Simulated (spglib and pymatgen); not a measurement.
```cif
data_In12S14
_chemical_formula_sum 'In12 S14'
_space_group_name_H-M_alt 'P 1'
_space_group_IT_number 1
_cell_length_a 9.16065
_cell_length_b 3.90708
_cell_length_c 17.40099
_cell_angle_alpha 90.000
_cell_angle_beta 101.937
_cell_angle_gamma 90.000
loop_
_space_group_symop_operation_xyz
  'x, y, z'
loop_
_atom_site_label
_atom_site_type_symbol
_atom_site_fract_x
_atom_site_fract_y
_atom_site_fract_z
_atom_site_occupancy
In1 In 0.81630 0.75000 0.18830 1
In2 In 0.18370 0.25000 0.81170 1
In3 In 0.93180 0.25000 0.87750 1
In4 In 0.06820 0.75000 0.12250 1
In5 In 0.02400 0.75000 0.60340 1
In6 In 0.97600 0.25000 0.39660 1
In7 In 0.32730 0.75000 0.46850 1
In8 In 0.67270 0.25000 0.53150 1
In9 In 0.35490 0.25000 0.04640 1
In10 In 0.64510 0.75000 0.95360 1
In11 In 0.46810 0.75000 0.27600 1
In12 In 0.53190 0.25000 0.72400 1
S1 S 0.24640 0.25000 0.17470 1
S2 S 0.75360 0.75000 0.82530 1
S3 S 0.46380 0.25000 0.41060 1
S4 S 0.53620 0.75000 0.58940 1
S5 S 0.44260 0.25000 0.91020 1
S6 S 0.55740 0.75000 0.08980 1
S7 S 0.76050 0.25000 0.27200 1
S8 S 0.23950 0.75000 0.72800 1
S9 S 0.83410 0.25000 0.00390 1
S10 S 0.16590 0.75000 0.99610 1
S11 S 0.88380 0.25000 0.65160 1
S12 S 0.11620 0.75000 0.34840 1
S13 S 0.83140 0.75000 0.46780 1
S14 S 0.16860 0.25000 0.53220 1
```

Problem. Determine the space group and list the independent atoms.

Solution. Monoclinic, point group 2/m, Pearson symbol mP26; the primitive cell holds 26 atoms. Sites, in one of the equivalent choices of origin:

Space group P2₁/m (No. 11); a = 9.1607 Å, b = 3.9071 Å, c = 17.4010 Å, α = 90.00°, β = 101.94°, γ = 90.00°

| atom | site | symmetry | x | y | z |
|---|---|---|---|---|---|
| In | 2e | m | 0.1837 | 0.2500 | 0.8117 |
| In | 2e | m | 0.0682 | 0.7500 | 0.1225 |
| In | 2e | m | 0.0240 | 0.7500 | 0.6034 |
| In | 2e | m | 0.6727 | 0.2500 | 0.5315 |
| In | 2e | m | 0.3549 | 0.2500 | 0.0464 |
| In | 2e | m | 0.4681 | 0.7500 | 0.2760 |
| S | 2e | m | 0.2464 | 0.2500 | 0.1747 |
| S | 2e | m | 0.4638 | 0.2500 | 0.4106 |
| S | 2e | m | 0.5574 | 0.7500 | 0.0898 |
| S | 2e | m | 0.7605 | 0.2500 | 0.2720 |
| S | 2e | m | 0.8341 | 0.2500 | 0.0039 |
| S | 2e | m | 0.1162 | 0.7500 | 0.3484 |
| S | 2e | m | 0.1686 | 0.2500 | 0.5322 |

Coordinates from mp-555853 of the Materials Project (computed, not measured). Worked out with spglib and pymatgen to 0.01 Å.
